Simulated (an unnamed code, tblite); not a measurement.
Bond stretch in GaB, lowest triplet found (which spin is the ground state isn't settled by this scan).

Levels: UKS-PBE = unrestricted PBE/aug-cc-pVDZ (unnamed code); CASSCF(6,8)/aug-cc-pVDZ (unnamed code); GFN2-xTB, 300 K electronic temperature (tblite).

Total energies in hartree (comparable only within one method and basis):

```csv
R / Å,UKS-PBE,"CASSCF(6,8)",GFN2-xTB
1.49,-1949.03591,-1947.66819,-1.99489
1.60,-1949.10032,-1947.73895,-2.10392
1.72,-1949.14162,-1947.78532,-2.15607
1.80,-1949.15771,-1947.80389,-2.17094
1.88,-1949.16739,-1947.81548,-2.17726
1.97,-1949.17275,-1947.82244,-2.17845
2.01,-1949.17372,-1947.82398,-2.17773
2.07,-1949.17395,-1947.82491,-2.17572
2.15,-1949.17249,-1947.82419,-2.17189
```

The scan ran from 1.49 to 7.04 Å; beyond the distances shown full CI changes its symmetry label.
